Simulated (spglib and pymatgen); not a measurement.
TiCdFe(PO4)3 structure problem

A powder of TiCdFe(PO₄)₃ is trigonal.

Simulated powder pattern, Fe Kα, λ = 1.93735 Å (kinematic, ideal powder, no thermal factors, no anomalous dispersion; the 18 strongest lines at most, above 1 %, up to 2θ = 90°):

```
2θ (°)  I/Imax (%)
------  ----------
18.07           19
25.87          100
30.23           66
31.74           28
40.35           10
40.82           89
41.39           18
45.63           35
52.25          9.6
56.20           13
59.20           28
62.87           29
71.85           14
72.64           22
77.80          5.8
81.06           22
82.67          7.0
84.95          6.9
```

**Question.** Assign Miller indices and find the cell.

**Answer.** Centring R, a = b = 8.654 Å, c = 21.740 Å, α = β = 90.00°, γ = 120.00°. Lines: 18.07° (0 1 -1 2), 25.87° (1 1 -2 0), 30.23° (1 1 -2 3), 31.74° (2 0 -2 2), 40.35° (2 1 -3 1), 40.82° (1 1 -2 6), 41.39° (1 2 -3 2), 45.63° (3 0 -3 0), 52.25° (2 0 -2 8), 56.20° (0 3 -3 6)+(3 0 -3 6), 59.20° (1 2 -3 8), 62.87° (2 2 -4 6), 71.85° (3 1 -4 8), 72.64° (4 1 -5 0), 77.80° (0 4 -4 8), 81.06° (4 1 -5 6)+(1 4 -5 6), 82.67° (0 3 -3 12)+(3 0 -3 12), 84.95° (2 0 -2 14). The structure behind the pattern has space group R3c, hexagonal axes (No. 161); the lines alone need not fix it.

The structure is the DFT-relaxed one (GGA, GGA+U or r2SCAN) of Materials Project entry mp-695054. By spglib and pymatgen, symprec 0.01 Å.
